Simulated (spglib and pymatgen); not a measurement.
**Sc₃As₂ structure problem**

```cif
data_As8Sc12
_chemical_formula_sum 'Sc12 As8'
_space_group_name_H-M_alt 'Pnma'
_space_group_IT_number 62
_space_group_name_Hall '-P 2ac 2n'
_cell_length_a 7.15701
_cell_length_b 3.88300
_cell_length_c 14.78704
_cell_angle_alpha 90.000
_cell_angle_beta 90.000
_cell_angle_gamma 90.000
loop_
_atom_site_label
_atom_site_type_symbol
_atom_site_symmetry_multiplicity
_atom_site_Wyckoff_symbol
_atom_site_fract_x
_atom_site_fract_y
_atom_site_fract_z
_atom_site_occupancy
Sc1 Sc 4 c 0.00361 0.75000 0.39626 1
Sc2 Sc 4 c 0.33718 0.25000 0.27535 1
Sc3 Sc 4 c 0.13836 0.25000 0.06904 1
As1 As 4 c 0.12224 0.75000 0.20609 1
As2 As 4 c 0.24655 0.25000 0.45622 1
```

**Question.** List the strongest reflections for Cu Kα radiation (λ = 1.54184 Å).

**Answer.** Simulated powder pattern, Cu Kα, λ = 1.54184 Å (kinematic, ideal powder, no thermal factors, no anomalous dispersion; the 30 strongest lines at most, above 1 %, up to 2θ = 90°):

| 2θ (°) | I/Imax (%) | hkl |
|---|---|---|
| 24.07 | 15 | (004) |
| 25.61 | 21 | (201) |
| 26.81 | 49 | (111) |
| 27.15 | 22 | (104) |
| 28.81 | 19 | (112) |
| 29.28 | 25 | (013) |
| 32.77 | 36 | (105) |
| 34.07 | 17 | (210) |
| 34.62 | 35 | (211) |
| 34.89 | 24 | (204) |
| 35.81 | 42 | (114) |
| 36.23 | 100 | (212) |
| 36.46 | 12 | (006) |
| 38.21 | 18 | (301) |
| 38.25 | 43 | (015) |
| 38.79 | 33 | (213) |
| 39.70 | 15 | (302) |
| 40.35 | 54 | (115) |
| 42.15 | 18 | (214) |
| 44.73 | 13 | (107) |
| 45.02 | 19 | (311) |
| 46.18 | 23 | (215) |
| 46.79 | 54 | (020) |
| 48.44 | 24 | (313) |
| 52.63 | 18 | (402) |
| 53.45 | 19 | (306) |
| 58.29 | 13 | (125) |
| 73.04 | 14 | (422) |
| 73.53 | 14 | (417) |
| 73.73 | 14 | (326) |

Structure: Materials Project mp-1188926, relaxed with DFT. Worked out with spglib and pymatgen to 0.01 Å.
